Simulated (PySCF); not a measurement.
Gas-phase reaction: c-Si3H6 + C5H8 (cyclic) + 4 CH4 = 3 (CH3)3SiH

Computed with PySCF (xtb for GFN2) and rigid-rotor harmonic-oscillator thermochemistry at 1 bar. † marks an energy on the PBE0/def2-TZVP geometry and frequencies; other levels use their own. 6-31G* has spherical d functions here. All species are closed-shell singlets. B3LYP is the form with VWN-RPA correlation. c-Si3H6: computed as isolated molecules; such fragments, hydroxides, amides, oligomers or adducts are transient or little studied in the gas. The harmonic model lacks anharmonicity and excited electronic states, which grow with temperature; levels with a mode under 35 cm⁻¹ are left out. Internal rotation in (CH3)3SiH is treated as a harmonic vibration of one conformer, which makes the entropy rough.

ΔH° and ΔS° at 298 K: B3LYP/6-31G* -372 kJ, -344 J/K; BLYP/def2-TZVP† -375 kJ, -348 J/K; GFN2-xTB -207 kJ, -331 J/K; HF/6-31G* -401 kJ, -345 J/K; HF/def2-TZVP† -422 kJ, -348 J/K.

Q: With the heat capacities included, give log10 K (1 bar) at 500, 600, 800, 1600, 1800 K from B3LYP/6-31G*, BLYP/def2-TZVP†, GFN2-xTB, HF/6-31G*, HF/def2-TZVP†.

A: 
| T (K) | B3LYP/6-31G* | BLYP/def2-TZVP† | GFN2-xTB | HF/6-31G* | HF/def2-TZVP† |
|---|---|---|---|---|---|
| 500 | 21.1 | 21.3 | 4.5 | 24.1 | 26.2 |
| 600 | 14.8 | 14.9 | 1.1 | 17.3 | 19.0 |
| 800 | 7.1 | 7.1 | -3.1 | 8.9 | 10.2 |
| 1600 | -3.9 | -3.9 | -8.8 | -2.9 | -2.3 |
| 1800 | -5.0 | -5.0 | -9.4 | -4.1 | -3.6 |
